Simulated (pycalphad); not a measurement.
All values are pycalphad results on the COST 507 light-alloy database (1999) (1 atm), not direct measurements. The database dates from 1999; later assessments differ in places, in temperatures and in the compounds included.

Molar enthalpy of Mg-30.89Zn (wt.%) in equilibrium (SER reference):

```tsv
T (°C)	H (kJ/mol)	phases
777	27.93	LIQUID
727	26.16	LIQUID
677	24.36	LIQUID
627	22.54	LIQUID
577	20.75	LIQUID
552	19.86	LIQUID
527	18.98	LIQUID
477	15.32	LIQUID + HCP_A3
427	12.56	LIQUID + HCP_A3
377	10.31	HCP_A3 + LIQUID
327	5.86	HCP_A3 + MG7ZN3
302	5.02	HCP_A3 + MGZN
277	4.28	HCP_A3 + MGZN
227	2.84	HCP_A3 + MGZN
177	1.44	HCP_A3 + MGZN
127	0.07	HCP_A3 + MGZN
77	-1.25	HCP_A3 + MGZN
```

Cooling from 527 °C to 327 °C, across the freezing range, releases 13.1 kJ/mol, or 435 J/g. The slope is 35 J/(mol K) in the liquid and 34 J/(mol K) just below the solidus, where it includes any heat of precipitation. Liquidus 523 °C, solidus 341 °C. Changes were sought between steps of 25 K, so a narrower field can be missed.

Database names, with the compositions (at.%) that they take in these runs: MG7ZN3: Mg 72 Zn 28; MGZN: Zn 52 Mg 48. HCP_A3 is hcp.
